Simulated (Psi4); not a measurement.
HNa (SMILES [NaH]), singlet, at a GFN2-xTB geometry (such geometries of metal compounds can be far from the true shape); Psi4 with PBE0/aug-cc-pVQZ.

Here is a job for Psi4.
```
memory 2 GB

molecule mol {
0 1
  Na   -0.000000   -0.000000   -0.130348
  H     0.000000    0.000000    1.433828
}

set basis aug-cc-pvqz
set reference rks

energy('pbe0')
print_variables()
```

The log (banner, timings and long lists left out):

```
   => Loading Basis Set <=

    Name: AUG-CC-PVQZ
    Role: ORBITAL
    Keyword: BASIS

         ---------------------------------------------------------
                                   SCF
               by Justin Turney, Rob Parrish, Andy Simmonett
                          and Daniel G. A. Smith
                              RKS Reference
         ---------------------------------------------------------

  ==> Geometry <==

    Molecular point group: c2v
    Full point group: C_inf_v

    Geometry (in Angstrom), charge = 0, multiplicity = 1:

       Center              X                  Y                   Z               Mass
    ------------   -----------------  -----------------  -----------------  -----------------
         NA           0.000000000000     0.000000000000    -0.065690573270    22.989769282000
         H            0.000000000000     0.000000000000     1.498485426730     1.007825032230

  Running in c2v symmetry.

  Rotational constants: A = ************  B =      7.13630  C =      7.13630 [cm^-1]
  Rotational constants: A = ************  B = 213940.94835  C = 213940.94835 [MHz]
  Nuclear repulsion =    3.721415823647723

  Charge       = 0
  Multiplicity = 1
  Electrons    = 12
  Nalpha       = 6
  Nbeta        = 6

  ==> Algorithm <==

  SCF Algorithm Type is DF.
  DIIS enabled.
  MOM disabled.
  Fractional occupation disabled.
  Guess Type is SAD.
  Energy threshold   = 1.00e-06
  Density threshold  = 1.00e-06
  Integral threshold = 1.00e-12

  ==> Primary Basis <==

  Basis Set: AUG-CC-PVQZ
    Blend: AUG-CC-PVQZ
    Number of shells: 36
    Number of basis functions: 130
    Number of Cartesian functions: 164
    Spherical Harmonics?: true
    Max angular momentum: 4

  ==> DFT Potential <==

   => LibXC <=

    Version 7.1.2
    S. Lehtola, C. Steigemann, M. J. T. Oliveira, and M. A. L. Marques,  SoftwareX 7, 1–5 (2018) (10.1016/j.softx.2017.11.002)

   => Composite Functional: PBE0 <=

    PBE0 Hyb-GGA Exchange-Correlation Functional

    C. Adamo and V. Barone,  J. Chem. Phys. 110, 6158 (1999) (10.1063/1.478522)
    M. Ernzerhof and G. E. Scuseria,  J. Chem. Phys. 110, 5029 (1999) (10.1063/1.478401)

    Deriv               =              1
    GGA                 =           TRUE
    Meta                =          FALSE

    Exchange Hybrid     =           TRUE
    MP2 Hybrid          =          FALSE

   => Exchange Functionals <=

    0.7500   Perdew, Burke & Ernzerhof

   => Exact (HF) Exchange <=

    0.2500               HF

   => Correlation Functionals <=

    1.0000   Perdew, Burke & Ernzerhof

   => LibXC Density Thresholds  <==

    XC_HYB_GGA_XC_PBEH:  1.00E-15

   => Molecular Quadrature <=

    Radial Scheme          =       TREUTLER
    Pruning Scheme         =           NONE
    Nuclear Scheme         =       TREUTLER

    Blocking Scheme        =         OCTREE
    BS radius alpha        =              1
    Pruning alpha          =              1
    Radial Points          =             75
    Spherical Points       =            302
    Total Points           =          44840
    Total Blocks           =            415
    Max Points             =            253
    Max Functions          =            130
    Weights Tolerance      =       1.00E-15

   => Loading Basis Set <=

    Name: (AUG-CC-PVQZ AUX)
    Role: JKFIT
    Keyword: DF_BASIS_SCF

  ==> Integral Setup <==

  SCF_SUBTYPE=INCORE selected. In-core MEM_DF algorithm will be used.
  Using in-core AOs.

  ==> MemDFJK: Density-Fitted J/K Matrices <==

    J tasked:                   Yes
    K tasked:                   Yes
    wK tasked:                   No
    Algorithm:                 Core
    Schwarz Cutoff:           1E-12
    Mask sparsity (%):       0.0000
    Fitting Condition:        1E-10

   => Auxiliary Basis Set <=

  Basis Set: (AUG-CC-PVQZ AUX)
    Blend: AUG-CC-PVQZ-JKFIT + DEF2-UNIVERSAL-JKFIT
    Number of shells: 52
    Number of basis functions: 188
    Number of Cartesian functions: 238
    Spherical Harmonics?: true
    Max angular momentum: 4

  Minimum eigenvalue in the overlap matrix is 3.8860244676E-06.
  Reciprocal condition number of the overlap matrix is 6.1464054924E-07.
    Using symmetric orthogonalization.

  ==> Pre-Iterations <==

  SCF Guess: Superposition of Atomic Densities via on-the-fly atomic UHF (no occupation information).

   -------------------------
    Irrep   Nso     Nmo
   -------------------------
     A1        52      52
     A2        16      16
     B1        31      31
     B2        31      31
   -------------------------
    Total     130     130
   -------------------------

  ==> Iterations <==

                           Total Energy        Delta E     RMS |[F,P]|

   @DF-RKS iter SAD:  -162.58162895047710   -1.62582e+02   0.00000e+00
   @DF-RKS iter   1:  -162.67751717895561   -9.58882e-02   3.11260e-03 DIIS/ADIIS
   @DF-RKS iter   2:  -162.67862074651902   -1.10357e-03   2.58372e-03 DIIS/ADIIS
   @DF-RKS iter   3:  -162.73405767131490   -5.54369e-02   3.80945e-04 DIIS/ADIIS
   @DF-RKS iter   4:  -162.73494721819463   -8.89547e-04   4.13122e-05 DIIS
   @DF-RKS iter   5:  -162.73495529111722   -8.07292e-06   1.32309e-05 DIIS
   @DF-RKS iter   6:  -162.73495558885492   -2.97738e-07   6.25419e-07 DIIS
  Energy and wave function converged.

  ==> Post-Iterations <==

   Electrons on quadrature grid:
      Ntotal   =   12.0000000395 ; deviation = 3.950e-08

    Orbital Energies [Eh]
    ---------------------

    Doubly Occupied:

[...]
    Virtual:

[...]
      31B2     8.547304

    Final Occupation by Irrep:
             A1    A2    B1    B2
    DOCC [     4,    0,    1,    1 ]
    NA   [     4,    0,    1,    1 ]
    NB   [     4,    0,    1,    1 ]

  @DF-RKS Final Energy:  -162.73495558885492

   => Energetics <=

    Nuclear Repulsion Energy =              3.7214158236477233
    One-Electron Energy =                -236.1172100245314311
    Two-Electron Energy =                  80.7872314499785915
    DFT Exchange-Correlation Energy =     -11.1263928379497870
    Empirical Dispersion Energy =           0.0000000000000000
    VV10 Nonlocal Energy =                  0.0000000000000000
    Total Energy =                       -162.7349555888548878

Computation Completed

Properties will be evaluated at   0.000000,   0.000000,   0.000000 [a0]

Properties computed using the SCF density matrix

 Multipole Moments:

 ------------------------------------------------------------------------------------
     Multipole            Electronic (a.u.)      Nuclear  (a.u.)        Total (a.u.)
 ------------------------------------------------------------------------------------

 L = 1.  Multiply by 2.5417464519 to convert [e a0] to [Debye]
 Dipole X            :          0.0000000            0.0000000            0.0000000
 Dipole Y            :          0.0000000            0.0000000            0.0000000
 Dipole Z            :         -3.6262348            1.4662179           -2.1600168
 Magnitude           :                                                    2.1600168

 ------------------------------------------------------------------------------------

  Variable Map:
  ----------------------------------------------------------------------------
[...]
  Array Variable Map:
  ----------------------------------------------------------------------------
[...]
[...]
```
